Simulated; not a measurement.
# Gaps and decay in ZnSe/BeTe stacks

Wanted: band edges and complex bands along the stacking of ZnSe/BeTe. The crystals are ZnSe zinc blende(001) and BeTe zinc blende(001), on a common net of side 4.059 Å (+0.0 % and +1.4 % against typed lattice constants near PBE's). Layer spacings come from each crystal relaxed along the normal on that net, and the joins take bond lengths estimated from both crystals. The stacks are then relaxed. The first steps treat the bulk crystals alone.

Method: PBE DFT, plane waves, PAW files, in the first sound run; inputs show where later runs differ.

## Step 1: The starting structure

The structure is cubic, space group F-43m (No. 216). The conventional cell has a = 5.740 Å, b = 5.740 Å, c = 5.740 Å, α = 90.00°, β = 90.00°, γ = 90.00°. Nearest to Zn lie 4 Se at 2.49 Å. Se has 4 Zn at 2.49 Å nearest. Farther neighbours and most contacts between anions are not listed.

Coordinates:

```cif
data_structure
_symmetry_space_group_name_H-M 'P 1'
_symmetry_Int_Tables_number 1
_cell_length_a 4.0588
_cell_length_b 4.0588
_cell_length_c 5.7400
_cell_angle_alpha 90.000
_cell_angle_beta 90.000
_cell_angle_gamma 90.000
_cell_volume 94.56
loop_
_atom_site_label
_atom_site_type_symbol
_atom_site_fract_x
_atom_site_fract_y
_atom_site_fract_z
_atom_site_occupancy
Zn1 Zn 0.00000 0.00000 0.00000 1
Se2 Se 0.50000 0.00000 0.25000 1
Zn3 Zn 0.50000 0.50000 0.50000 1
Se4 Se 0.00000 0.50000 0.75000 1
```

## Step 2: Relaxing along the normal, strain 0, crystal ZnSe zinc blende(001)

The crystal is held to the common net and relaxed along the normal.

input.yaml reads:

```yaml
crystal:
  lattice:
    - [4.058792924, 0.0, 0.0]
    - [0.0, 4.058792924, 0.0]
    - [0.0, 0.0, 5.74]
  atoms:
    - { symbol: Zn, position: [0.0, 0.0, 0.0] }
    - { symbol: Se, position: [0.5, 0.0, 0.25] }
    - { symbol: Zn, position: [0.5, 0.5, 0.5] }
    - { symbol: Se, position: [0.0, 0.5, 0.75] }
kpoints:
  mp_grid: { grid: [6, 6, 4] }
scf:
  occupations: { method: fixed }
  max_iter: 120
hamiltonian:
  xc: pbe
output: {}
relax:
  f_tol: 0.01
  max_steps: 40
  cell: { fix: [a, b, angles] }
```

The run is started by

```
> dft run input.yaml --threads 8 --pin off --max-ram 20480MiB --backend cpu --events-out ev --progress --plain --runs-dir out
```

Numbers of over 12 decimals in the logs are rounded to 6 here.

The log of the run:

```text
Engine: dft, aarch64-unknown-linux-gnu
Pseudopotentials: kind: paw
Pseudopotential: Zn, paw, valence charge 12, recommended cutoff 420 eV (normal), Zn.paw
Pseudopotential: Se, paw, valence charge 16, recommended cutoff 420 eV (normal), Se.paw
Functional definition: PBE
  parameter kappa = 0.804
  parameter beta = 0.066725
  exchange = pbe_x(kappa = kappa, mu = beta*pi^2/3)
  correlation = pbe_c(beta = beta)
Crystal: 4 atoms, lattice volume = 94.560 Å³
Basis set: ecut = 420 eV, 1875 PW (Γ), exchange–correlation on 60×60×80 points (8 copies of the dense FFT grid, shifted against one another)
Bands: 34, of which v1, the nominal top of the filled ones, is band 28 counted from 1 (27 counted from 0)
Symmetry: 16 space group operations
Space group: F-43m (ITA 216), of the structure as read, at distance tolerance 4.6e-5 Å
k-points: 30 of 144 (time reversal used)
Non-local potential: Zn, projectors of the file, l = 0: 2, l = 1: 2, l = 2: 3, l = 3: 1
Non-local potential: Se, projectors of the file, l = 0: 2, l = 1: 2, l = 2: 3, l = 3: 1
PAW form: soft (Blöchl's): semilocal exchange-correlation on the pseudo side does not see the compensation charge
PAW one-centre angular grid: Zn, 590 points (default); XC on 64 Gauss nodes
PAW one-centre angular grid: Se, 590 points (default); XC on 64 Gauss nodes
Initial density: superposition of atomic densities (neutral atoms: chi_scale 0, normalization atom), corrected by the library's trained network
Initial wavefunctions: pseudopotential atomic-orbital guess
Functional: x = pbe(κ = 0.804, μ = 0.219515), c = pbe(β = 0.066725)
SCF iter   1: F=—  HF=-17579.069693 eV  |F-HF|=—  |Δ(HF+E_count)|=         —  Δρ=7.41e-4  dr2=8.51e-4  ethr=1.77e-3  ⟨swp⟩=4.9  Hψ=3772  notcnv=0  defer=109
preconditioner: auto → Resta (q_TF=auto, 2.500 Å⁻¹)  ε∞=5.4  [insulator: Δε(μ)=1.130 eV  Ē_g=10.985 eV  n_scr=28 (ndim 8)  ℏωp=22.9 eV  f_vac=0.131  ε∞_Penn≈5.4]
SCF iter   2: F=—  HF=-17579.069499 eV  |F-HF|=—  |Δ(HF+E_count)|=   1.94e-4  Δρ=4.73e-4  dr2=3.15e-4  ethr=1.52e-6  ⟨swp⟩=2.0  Hψ=1550  notcnv=0  defer=120
SCF iter   3: F=—  HF=-17579.069562 eV  |F-HF|=—  |Δ(HF+E_count)|=   6.33e-5  Δρ=3.85e-4  dr2=6.82e-5  ethr=5.63e-7  ⟨swp⟩=2.0  Hψ=1564  notcnv=0  defer=90
automatic band count: iteration 3 solves 33 bands in place of 34: the levels show a gap, and the empty bands left out lie too high to hold charge; the band table lists the bands solved (type scf.n_extra_bands for more)
SCF iter   4: F=—  HF=-17579.069520 eV  |F-HF|=—  |Δ(HF+E_count)|=   4.21e-5  Δρ=1.03e-4  dr2=9.35e-6  ethr=1.22e-7  ⟨swp⟩=2.0  Hψ=1444  notcnv=0  defer=26
SCF iter   5: F=—  HF=-17579.069529 eV  |F-HF|=—  |Δ(HF+E_count)|=   8.60e-6  Δρ=4.29e-5  dr2=3.72e-6  ethr=1.67e-8  ⟨swp⟩=2.2  Hψ=1554  notcnv=0  defer=26
SCF iter   6: F=—  HF=-17579.069531 eV  |F-HF|=—  |Δ(HF+E_count)|=   2.00e-6  Δρ=1.42e-5  dr2=3.01e-7  ethr=6.65e-9  ⟨swp⟩=2.3  Hψ=1640  notcnv=0  defer=46
SCF iter   7: F=-17579.069531 eV  HF=-17579.069531 eV  |F-HF|=6.05e-8  |Δ(HF+E_count)|=   4.72e-7  Δρ=4.27e-6  dr2=3.36e-8  ethr=1.79e-10  ⟨swp⟩=4.2  Hψ=3647  notcnv=0
SCF 1 converged in 7 iterations: F = -17579.069531 eV  dr2 = 3.36e-8
  greatest PAW one-centre occupation: 1.000 electrons in one spin orbital (limit 2), on the Se atom at site 3 (counted from 0), in its partial waves of l = 2
relax step   1: F+E_penalty+E_count = -17579.06953141 eV  Δ(F+E_penalty+E_count) = +0.000e0 eV  max|allowed force component| = 2.082e-17 eV/Å  Δτ_max = 0.0000 Å  P = -0.207 GPa  Ω = 94.560 Å³  fix = [a, b, alpha, beta, gamma]  reactions: a -0.194, b -0.194 GPa  (7 SCF iters, dr2 threshold 1.00e-7 eV, accepted)
Crystal: 4 atoms, lattice volume = 94.349 Å³
Initial density: handed on by an earlier stage of this run
Initial wavefunctions: those handed on with the density
iter 1 solved again at ethr=1.66e-8 eV; its pass at ethr=3.10e-3 eV (dr2=9.31e-6 eV) is discarded
SCF iter   1: F=—  HF=-17579.069788 eV  |F-HF|=—  |Δ(HF+E_count)|=         —  Δρ=1.03e-4  dr2=9.29e-6  ethr=1.66e-8  ⟨swp⟩=3.0  Hψ=4596  notcnv=0  defer=40
automatic band count: iteration 1 solves 32 bands in place of 34: the levels show a gap, and the empty bands left out lie too high to hold charge; the band table lists the bands solved (type scf.n_extra_bands for more)
preconditioner: auto → Resta (q_TF=auto, 2.501 Å⁻¹)  ε∞=6.1  [insulator: Δε(μ)=1.141 eV  Ē_g=10.155 eV  n_scr=28 (ndim 8)  ℏωp=22.9 eV  f_vac=0.128  ε∞_Penn≈6.1]
SCF iter   2: F=—  HF=-17579.069791 eV  |F-HF|=—  |Δ(HF+E_count)|=   2.69e-6  Δρ=6.63e-5  dr2=3.74e-6  ethr=1.66e-8  ⟨swp⟩=1.0  Hψ=960  notcnv=0  defer=40
SCF iter   3: F=—  HF=-17579.069791 eV  |F-HF|=—  |Δ(HF+E_count)|=   5.87e-7  Δρ=3.59e-5  dr2=9.07e-7  ethr=6.67e-9  ⟨swp⟩=2.0  Hψ=1426  notcnv=0  defer=40
SCF iter   4: F=-17579.069791 eV  HF=-17579.069791 eV  |F-HF|=5.26e-8  |Δ(HF+E_count)|=   4.88e-7  Δρ=9.51e-6  dr2=9.75e-8  ethr=2.45e-10  ⟨swp⟩=3.0  Hψ=4008  notcnv=0
SCF 2 converged in 4 iterations: F = -17579.069791 eV  dr2 = 9.75e-8
relax step   2: F+E_penalty+E_count = -17579.06979094 eV  Δ(F+E_penalty+E_count) = -2.595e-4 eV  max|allowed force component| = 1.355e-16 eV/Å  Δτ_max = 0.0000 Å  P = -0.082 GPa  Ω = 94.349 Å³  energy of the carried Pulay correction = +6.725e-5 eV  fix = [a, b, alpha, beta, gamma]  reactions: a -0.094, b -0.094 GPa  (4 SCF iters, dr2 threshold 1.37e-7 eV, accepted)
Crystal: 4 atoms, lattice volume = 94.280 Å³
iter 1 solved again at ethr=2.49e-9 eV; its pass at ethr=3.10e-3 eV (dr2=1.39e-6 eV) is discarded
SCF iter   1: F=—  HF=-17579.069821 eV  |F-HF|=—  |Δ(HF+E_count)|=         —  Δρ=3.41e-5  dr2=1.29e-6  ethr=2.49e-9  ⟨swp⟩=3.1  Hψ=4436  notcnv=0  defer=1
automatic band count: iteration 1 solves 32 bands in place of 34: the levels show a gap, and the empty bands left out lie too high to hold charge; the band table lists the bands solved (type scf.n_extra_bands for more)
preconditioner: auto → Resta (q_TF=auto, 2.501 Å⁻¹)  ε∞=6.1  [insulator: Δε(μ)=1.142 eV  Ē_g=10.157 eV  n_scr=28 (ndim 8)  ℏωp=22.9 eV  f_vac=0.128  ε∞_Penn≈6.1]
SCF iter   2: F=—  HF=-17579.069825 eV  |F-HF|=—  |Δ(HF+E_count)|=   3.77e-6  Δρ=2.31e-5  dr2=6.21e-7  ethr=2.31e-9  ⟨swp⟩=1.0  Hψ=960  notcnv=0  defer=1
SCF iter   3: F=—  HF=-17579.069825 eV  |F-HF|=—  |Δ(HF+E_count)|=   2.18e-7  Δρ=9.96e-6  dr2=6.28e-8  ethr=1.11e-9  ⟨swp⟩=2.0  Hψ=1500  notcnv=0  defer=1
SCF iter   4: F=—  HF=-17579.069825 eV  |F-HF|=—  |Δ(HF+E_count)|=   2.23e-8  Δρ=3.46e-6  dr2=9.56e-9  ethr=1.12e-10  ⟨swp⟩=2.0  Hψ=1440  notcnv=0  defer=1
SCF iter   5: F=-17579.069825 eV  HF=-17579.069825 eV  |F-HF|=1.64e-9  |Δ(HF+E_count)|=   1.45e-8  Δρ=1.03e-6  dr2=1.18e-9  ethr=1.48e-11  ⟨swp⟩=4.0  Hψ=3570  notcnv=0
SCF 3 converged in 5 iterations: F = -17579.069825 eV  dr2 = 1.18e-9
relax step   3: F+E_penalty+E_count = -17579.06982533 eV  Δ(F+E_penalty+E_count) = -3.439e-5 eV  max|allowed force component| = 5.204e-17 eV/Å  Δτ_max = 0.0000 Å  P = -0.041 GPa  Ω = 94.280 Å³  energy of the carried Pulay correction = +8.919e-5 eV  fix = [a, b, alpha, beta, gamma]  reactions: a -0.062, b -0.062 GPa  (5 SCF iters, dr2 threshold 8.29e-9 eV, accepted)
Initial wavefunctions: pseudopotential atomic-orbital guess (no wavefunctions were taken with the density)
iter 1 solved again at ethr=3.23e-8 eV; its pass at ethr=3.10e-3 eV (dr2=1.81e-5 eV) is discarded
SCF iter   1: F=—  HF=-17579.069745 eV  |F-HF|=—  |Δ(HF+E_count)|=         —  Δρ=4.32e-6  dr2=4.66e-9  ethr=3.23e-8  ⟨swp⟩=3.0  Hψ=6629  notcnv=0  defer=118
preconditioner: auto → Resta (q_TF=auto, 2.501 Å⁻¹)  ε∞=5.4  [insulator: Δε(μ)=1.142 eV  Ē_g=10.993 eV  n_scr=28 (ndim 8)  ℏωp=22.9 eV  f_vac=0.128  ε∞_Penn≈5.4]
SCF iter   2: F=—  HF=-17579.069748 eV  |F-HF|=—  |Δ(HF+E_count)|=   2.88e-6  Δρ=5.48e-6  dr2=1.34e-8  ethr=8.31e-12  ⟨swp⟩=2.2  Hψ=1854  notcnv=0  defer=86
SCF iter   3: F=—  HF=-17579.069748 eV  |F-HF|=—  |Δ(HF+E_count)|=   1.76e-9  Δρ=1.23e-6  dr2=5.73e-10  ethr=8.31e-12  ⟨swp⟩=2.0  Hψ=1442  notcnv=0  defer=86
SCF iter   4: F=—  HF=-17579.069748 eV  |F-HF|=—  |Δ(HF+E_count)|=  5.82e-11  Δρ=2.55e-7  dr2=5.90e-11  ethr=1.02e-12  ⟨swp⟩=2.0  Hψ=1498  notcnv=0  defer=86
SCF iter   5: F=-17579.069748 eV  HF=-17579.069748 eV  |F-HF|=6.55e-11  |Δ(HF+E_count)|=  9.46e-11  Δρ=1.56e-7  dr2=2.28e-11  ethr=1.00e-12  ⟨swp⟩=4.0  Hψ=3663  notcnv=0
SCF 4 converged in 5 iterations: F = -17579.069748 eV  dr2 = 2.28e-11
relax step   4: F+E_penalty+E_count = -17579.06974834 eV  Δ(F+E_penalty+E_count) = +7.700e-5 eV  max|allowed force component| = 7.286e-17 eV/Å  Δτ_max = 0.0000 Å  P = -0.041 GPa  Ω = 94.280 Å³  fix = [a, b, alpha, beta, gamma]  reactions: a -0.062, b -0.062 GPa  stress off target by 2.81e-4 GPa on what of the cell is left free  SCF on the basis re-selected at this cell (its energy is not comparable with the rows above)  (5 SCF iters)
basis re-selected at this cell: Δ(F+E_penalty+E_count) = +7.700e-5 eV, ΔP = -0.000 GPa vs the last step (what re-selecting the basis moved, of the pressure what is left beyond the Pulay correction that the steps carried, after the strain that the cell walked since its last selection, with what the two solves' SCF thresholds leave and, on support functions, any second-order correction that the steps lacked; it is no m [...]
SCF converged after 5 iterations
Free energy (F): -17579.069748 eV
Harris-Foulkes:  -17579.069748 eV  (|F-HF|=6.55e-11)
Internal energy: -17579.069748 eV  (E = F + TS)
E sigma→0 (E₀):  -17579.069748 eV
Fermi energy:    6.313758 eV
--- Per-component energies (eV) ---
  E_band       = -783.930453
  E_kinetic    = 498.649550
  E_local      = -8887.053181  (includes V_loc(G=0)·N_el)
  E_nonlocal   = 37.409004
  E_hartree    = 4112.095842
  E_xc         = -482.032995
  E_vxc        = -299.276853  (∫ρ·V_xc dr)
  E_paw        = -7479.576219  (= ΣΔE_a)
  E_vpaw       = -357.848585  (= ΣTr[D̂ρ^β])
  E_aug_tail   = -0.001864  (compensation charges beyond the density's cutoff)
  E_ewald      = -5378.559885
  E_smearing   = -0.000000  (= −TS)
  E_closure    = -0.000000  (closes the sum)
  Σ components = -17579.069748   (vs F -17579.069748, Δ=0.00e0)
--- Forces (eV/Å), atoms counted from 1 ---
  atom   1  Zn     0.00000000     0.00000000    -0.00000000
  atom   2  Se    -0.00000000    -0.00000000     0.00000000
  atom   3  Zn     0.00000000     0.00000000    -0.00000000
  atom   4  Se    -0.00000000    -0.00000000     0.00000000
  max |Σ_I F_I| component: 1.80e-16 eV/Å
--- Stress (GPa, compression-positive) ---
       -0.061948       0.000000      -0.000000
        0.000000      -0.061948       0.000000
       -0.000000      -0.000000      -0.000281
  P = ⅓ Tr σ = -0.0414 GPa (-0.414 kbar)
--- Relaxed structure (3 steps of the walk, 3 accepted, 1 SCFs on fresh bases) ---
  F+E_penalty+E_count = -17579.06974834 eV   max|allowed force component| = 7.286e-17 eV/Å   (the final SCF, on the basis selected at the relaxed cell)
  cell:  # Å, volume = 94.2800 Å³
    - [4.058792924, 0.0, 0]
    - [0.0, 4.058792924, 0]
    - [0, 0, 5.723026]
  atoms:
    - { symbol: Zn, position: [0, 0, 0] }
    - { symbol: Se, position: [0.5, 0, 0.250000] }
    - { symbol: Zn, position: [0.5, 0.5, 0.500000] }
    - { symbol: Se, position: [0, 0.5, 0.750000] }
```

Elapsed: 6.5 s, on 8 threads of Arm Neoverse N1, shared host; peak memory 0.47 GiB; 46 s of CPU time.

Step by step:

| step | energy less that of the first step (eV) | largest force component (eV/Å) | pressure (GPa) | volume (Å³) |
| --- | --- | --- | --- | --- |
| 1 | 0.0000 | 0.0000 | -0.21 | 94.56 |
| 2 | -0.0003 | 0.0000 | -0.08 | 94.35 |
| 3 | -0.0003 | 0.0000 | -0.04 | 94.28 |
| 4* | -0.0002 | 0.0000 | -0.04 | 94.28 |

Relaxation steps marked * repeat the geometry before them on a plane-wave basis chosen anew for their cell, so energy and pressure can jump there.

Forces are held to the 16 operations that the run works with; a distortion that breaks them can't arise in this run.

```
     cell as run  before  after  change
           a (Å)   4.059  4.059  -0.0 %
           b (Å)   4.059  4.059  -0.0 %
           c (Å)   5.740  5.723  -0.3 %
volume (Å³/atom)   23.64  23.57  -0.3 %
```

The relaxed structure:

```xyz
4
Lattice="4.0588 0.0000 0.0000 0.0000 4.0588 0.0000 0.0000 0.0000 5.7230" Properties=species:S:1:pos:R:3 pbc="T T T"
Zn    0.0000    0.0000    0.0000
Se    2.0294    0.0000    1.4308
Zn    2.0294    2.0294    2.8615
Se    0.0000    2.0294    4.2923
```

Numbers from this step:

```
free energy  : -17579.0697 eV
Fermi energy : 6.314 eV
pressure     : -0.04139 GPa
```

## Step 3: The bulk crystal and its band edges, strain 0, crystal ZnSe zinc blende(001)

The band edges of this cell are searched, off the mesh as well.

Changes to input.yaml since step 2:

```diff
@@ -4,3 +4,3 @@
     - [0.0, 4.058792924, 0.0]
-    - [0.0, 0.0, 5.74]
+    - [0.0, 0.0, 5.7230256279]
   atoms:
@@ -12,2 +12,3 @@
   mp_grid: { grid: [6, 6, 4] }
+  band_path: { path: [VBM, CBM], npoints: 24 }
 scf:
@@ -17,6 +18,7 @@
   xc: pbe
-output: {}
-relax:
-  f_tol: 0.01
-  max_steps: 40
-  cell: { fix: [a, b, angles] }
+output:
+  eigenvalues: true
+checkpoint:
+  write: ZnSe.run
+  compress: false
+  write_wavefunctions: false
```

The log of the run:

```text
[...]
Crystal: 4 atoms, lattice volume = 94.280 Å³
Basis set: ecut = 420 eV, 1875 PW (Γ)
Bands: 34, of which v1, the nominal top of the filled ones, is band 28 counted from 1 (27 counted from 0)
Symmetry: 16 space group operations
[...]
k-points: 30 of 144 (time reversal used)
[...]
SCF iter   1: F=—  HF=-17579.069980 eV  |F-HF|=—  |Δ(HF+E_count)|=         —  Δρ=7.55e-4  dr2=8.20e-4  ethr=1.77e-3  ⟨swp⟩=4.9  Hψ=3758  notcnv=0  defer=111
[...]
SCF iter   7: F=-17579.069777 eV  HF=-17579.069777 eV  |F-HF|=8.30e-8  |Δ(HF+E_count)|=   9.84e-7  Δρ=6.05e-6  dr2=3.89e-8  ethr=1.79e-10  ⟨swp⟩=6.5  Hψ=4470  notcnv=0
SCF 1 converged in 7 iterations: F = -17579.069777 eV  dr2 = 3.89e-8
[...]
NSCF: frozen V_eff on 40 k-points
[...]
SCF converged after 7 iterations
Free energy (F): -17579.069777 eV
[...]
Internal energy: -17579.069777 eV  (E = F + TS)
E sigma→0 (E₀):  -17579.069777 eV
Fermi energy:    6.313831 eV
[...]
--- Band table (eV; the first three rows and the last of 30) ---
  k-point 0: bands = [... 24 lower, 4.2355, 6.3037, 6.3037, 6.3138, 7.4561, 9.3660, 9.7515, 12.1251, ... 2 higher]
  k-point 1: bands = [... 24 lower, 4.4800, 5.0008, 5.9061, 5.9061, 8.8812, 9.5976, 10.0257, 11.3887, ... 2 higher]
  k-point 2: bands = [... 24 lower, 5.1252, 5.1252, 5.1252, 5.1252, 10.1355, 10.1355, 10.3485, 10.3485, ... 2 higher]
  k-point 29: bands = [... 24 lower, 3.6899, 3.6899, 3.8046, 3.8046, 11.7105, 11.7105, 11.8031, 11.8031, ... 2 higher]
```

It took 8.3 s on 8 threads; peak memory 0.46 GiB; 59 s of CPU time.

Numbers from this step:

| Quantity | Value |
| --- | --- |
| free energy | -17579.0698 eV |
| gap on the k-mesh | 1.142 eV |
| gap on path | 1.142 eV, by band count; negative where bands overlap |
| edge places on path | 0, 0 1/A along the path |

Levels at VBM (eV): -6.43, -6.43, -6.43, -6.38, -6.20, -6.20, -6.09, -6.09, -6.04, -5.92, -4.59, -2.08, -2.08, -0.01, -0.01, 0.00, 1.14, 3.05, 3.44, 5.81, 5.81, 5.81.

The searched edges give 1.14 eV, as on the mesh.

(Continued in part 2 of 7.)

[Logs are printed without paths, hosts, clocks, repeated set-up lines and the standing remarks that a program may print on its own settings, such as how far it seeks lower states.]

[Hosts, paths, dates, database ids (printed as entryN), source tags and the programs' standing remarks are cut or masked in the printed files.]
